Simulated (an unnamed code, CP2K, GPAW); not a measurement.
## Code comparison for HfPd2 (P1, 3 atoms in the cell)

Self-consistent single point, at a second geometry (lattice scaled by 0.98). First geometry:

```yaml
crystal:
  lattice:
    - [-1.69963, 1.69963, 4.35708]
    - [1.69963, -1.69963, 4.35708]
    - [1.69963, 1.69963, -4.35708]
  atoms:
    - { symbol: Hf, position: [0.00233, 0.01040, 0.00589] }
    - { symbol: Pd, position: [0.34244, 0.33072, 0.99995] }
    - { symbol: Pd, position: [0.65523, 0.65888, 0.99415] }
```

Shared settings, as the unnamed code writes them: kpoints.mp_grid.grid = 6 6 8; scf.occupations.method = fermi_dirac; scf.occupations.width = 0.1 eV. Potentials and cutoffs stand in the table.

```csv
code,model,ΔF from the first geometry (meV/atom),pressure (GPa),largest force (eV/Å),cutoff
unnamed code,"PBEsol, PAW files made with PBE",17.5,9.02,0.496,420 eV
CP2K,"PBEsol, GPW, DZVP-MOLOPT-SR-GTH basis, GTH-PBE potentials (GTH_POTENTIALS)",16.3,8.94,0.492,grid 500 Ry
GPAW,"PBEsol, GPAW PAW datasets PBEsol (made by gpaw-setup)",19.4,9.44,0.509,550 eV
```

Size of the force on each atom (eV/Å): Sizes of forces hide their directions.

```
code      Hf1    Pd2    Pd3
------  -----  -----  -----
unnamed  0.496  0.274  0.395
CP2K    0.492  0.278  0.393
GPAW    0.509  0.277  0.421
```

On the unnamed code's run: spin-orbit coupling is off. Spin polarisation is off.

The spread over the programs that give each value: ΔF from the first geometry within 3.1 meV/atom; pressure within 0.50 GPa; largest force within 0.017 eV/Å.

CP2K uses small atom-centred bases, whose incompleteness enters pressures, forces and empty levels differently from a plane-wave cutoff. The unnamed code's pressure is given at a fixed set of plane waves, as the other plane-wave codes print theirs; with its correction for the finite basis it is 9.08 GPa.

The starting cell comes from a database of computed structures (which also holds hypothetical and non-ambient phases and stackings), without a prior relaxation at this level. Its atoms were displaced at random from the sites of space group no. 139. For this run, on top of that: lattice scaled by 0.98.

Keys are those of the unnamed code.
